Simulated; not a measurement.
Convergence study of shifted k-point meshes for CsBr (P4mm, 2 atoms in the cell)

```
CELL_PARAMETERS angstrom
      4.26855     0.00000     0.00000
      0.00000     4.26855     0.00000
      0.00000     0.00000     4.26855
ATOMIC_POSITIONS crystal
  Cs 0.00000 0.00000 0.01171
  Br 0.50000 0.50000 0.50000
```

Level of theory: PBE (plane waves, PAW).

Base settings: basis.ecutwfc = 420 eV; kpoints.mp_grid.grid = 6 6 6; hamiltonian.xc = pbe; hamiltonian.pseudopotentials = {kind: paw} (the program's default PAW files); scf.occupations.method = fermi_dirac; scf.occupations.width = 0.02 eV.

In this ladder: kpoints.mp_grid.shift = 0.5 0.5 0.5.

Shifted meshes do not hold Γ, so a gap read on them misses any band edge there.

Only quantities that move along the ladder and can be compared are tabulated.

The count of work is k-points × plane waves × bands × iterations; it is no time. 

The starting cell has typed, rounded lattice constants, without a prior relaxation at this level. Its lattice was rescaled by up to half a per cent. One atom was moved a little off its site on purpose. The program's pressure includes its estimate of the finite-basis (Pulay) stress.

| kpoints.mp_grid.grid | free energy less the last step's (meV/atom) | pressure (GPa) | largest difference of a force vector from the last step's (eV/Å) | gap on the mesh (eV) | count of work / last |
|---|---|---|---|---|---|
| 2 2 2 | -63.68 | 0.67 | 0.012 | 7.553 | 0.0029 |
| 3 3 3 | -5.01 | 1.23 | 0.001 | 6.135 | 0.015 |
| 4 4 4 | -0.57 | 1.28 | 0.000 | 5.704 | 0.015 |
| 5 5 5 | -0.07 | 1.28 | 0.000 | 5.354 | 0.044 |
| 6 6 6 | -0.01 | 1.28 | 0.000 | 5.141 | 0.044 |
| 7 7 7 | 0.00 | 1.28 | 0.000 | 5.003 | 0.099 |
| 8 8 8 | 0.00 | 1.28 | 0.000 | 4.910 | 0.099 |
| 9 9 9 | 0.00 | 1.28 | 0.000 | 4.843 | 0.19 |
| 10 10 10 | 0.00 | 1.28 | 0.000 | 4.794 | 0.19 |
| 11 11 11 | 0.00 | 1.28 | 0.000 | 4.758 | 0.31 |
| 12 12 12 | 0.00 | 1.28 | 0.000 | 4.730 | 0.31 |
| 14 14 14 | 0.00 | 1.28 | 0.000 | 4.690 | 0.48 |
| 15 15 15 | 0.00 | 1.28 | 0.000 | 4.675 | 0.71 |
| 17 17 17 | 0.00 | 1.28 | 0.000 | 4.653 | 1.0 |

Coarsest kpoints.mp_grid.grid that holds the forces within 0.005 eV/Å of the last step, with all finer ones: 3 3 3, at 0.015 of the last step's count of work; the step before is off by 0.012 eV/Å.

Coarsest kpoints.mp_grid.grid that holds the free energy within 0.5 meV/atom of the last step, with all finer ones: 5 5 5, at 0.044 of the last step's count of work; the step before is off by 0.57 meV/atom.

Keys are those of the program.
